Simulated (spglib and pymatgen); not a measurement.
Space group P2/c (No. 13); a = 7.962 Å, b = 8.346 Å, c = 8.315 Å, α = γ = 90.00°, β = 101.30°

| atom | site | symmetry | x | y | z |
|---|---|---|---|---|---|
| Ba | 2f | 2 | 0.5000 | 0.2709 | 0.2500 |
| Ca | 2e | 2 | 0.0000 | 0.1613 | 0.7500 |
| I | 4g | 1 | 0.2469 | 0.5707 | 0.4001 |
| I | 4g | 1 | 0.2479 | 0.0676 | 0.5082 |

Question: Decompose the zone-centre vibrations into irreducible representations and say which are IR or Raman active.

Answer: Point group 2/m, 12 atoms in the primitive cell, 36 modes. Γ = 8Ag + 10Bg + 8Au + 10Bu. Acoustic: Au + 2Bu. IR active: 7Au + 8Bu. Raman active: 8Ag + 10Bg. Silent: none. (Labels as in phonopy's character tables, standard setting.)

The structure is the DFT-relaxed one (GGA, GGA+U or r2SCAN) of Materials Project entry mp-753809. (spglib and pymatgen; tolerance 0.01 Å.)
